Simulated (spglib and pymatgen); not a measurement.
Film: PrAsS, Pnma (No. 62), a = 17.6551 Å, b = 3.9391 Å, c = 4.0141 Å, α = β = γ = 90.00°.

Substrate: ZnO, P6₃mc (No. 186), a = b = 3.2373 Å, c = 5.2221 Å, α = β = 90.00°, γ = 120.00°; face (001).

**Question.** Find a small coincidence cell for low-index faces of PrAsS on ZnO (001), and its misfit.

**Answer.** This is not unique; one that fits is lattice matching after Zur and McGill, cells up to 250 Å², about 3 % in length and 1 % in angle, strain as put on the film; geometry alone, chemistry at the interface ignored.

```tsv
film face	film meshes	substrate meshes	area (Å²)	side 1 (Å)	side 2 (Å)	angle (°)	strain 1 (%)	strain 2 (%)
(100)	12	21	190.6	11.67	16.82	76.1	-1.2	+1.7
(010)	none	–	–	–	–	–	–	–
(001)	none	–	–	–	–	–	–	–
(110)	none	–	–	–	–	–	–	–
```

ZnO: Coordinates from mp-2133 of the Materials Project (computed, not measured).

Structure: Materials Project mp-1101752, relaxed with DFT. (spglib and pymatgen; tolerance 0.01 Å.)
